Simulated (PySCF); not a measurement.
C₇H₁₅Te, charge +1, singlet, geometry from GFN2-xTB (a state made from the parent by changing its charge) (all electrons, no relativity). Base run: TPSS/STO-3G in PySCF.

Here is a job for PySCF.
```python
from pyscf import gto, scf, dft

mol = gto.Mole()
mol.atom = '''
    C     1.617758    2.047633   -0.001309
    C     1.765098    0.591443    0.137916
    C     3.131435    0.070155    0.311525
    Te    0.263286   -0.770522    0.076337
    C    -1.697183    0.350940   -0.182452
    C    -1.633201    1.226840   -1.417763
    C    -2.681215   -0.794476   -0.367549
    C    -1.994229    1.133102    1.081748
    H     0.677374    2.418679    0.399608
    H     1.639517    2.305540   -1.065122
    H     2.449806    2.573484    0.465210
    H     3.796422    0.489741   -0.447216
    H     3.530787    0.409219    1.272209
    H     3.181047   -1.017990    0.280376
    H    -1.338987    0.655105   -2.296575
    H    -0.954896    2.067024   -1.295007
    H    -2.626987    1.631846   -1.605934
    H    -2.687016   -1.460352    0.496323
    H    -3.686167   -0.390401   -0.480948
    H    -2.452662   -1.375635   -1.261381
    H    -2.976752    1.593522    0.984098
    H    -2.017878    0.482922    1.954689
    H    -1.275230    1.930602    1.257478
'''
mol.basis = 'sto-3g'
mol.charge = 1
mol.spin = 0
mol.verbose = 4
mol.build()

mf = dft.RKS(mol)
mf.xc = 'tpss'
mf.kernel()
mf.analyze()
```

Variants of this job, named by their change:

```tsv
change	ΔE vs base (µEh)	SCF cycles	outcome
base	0.0	11	converged
DIIS = ADIIS	0.0	23	converged
init_guess = atom	0.0	10	converged
solver = newton; init_guess = 1e	-	-	cut at the time limit
init_guess = huckel	0.0	16	converged
diis_space = 12	0.0	11	converged
DIIS = EDIIS	-	50	not converged
diis = off; damp = 0.3 (with mf.diis_start_cycle = 200; with mf.max_cycle = 150)	-	-	cut at the time limit
```
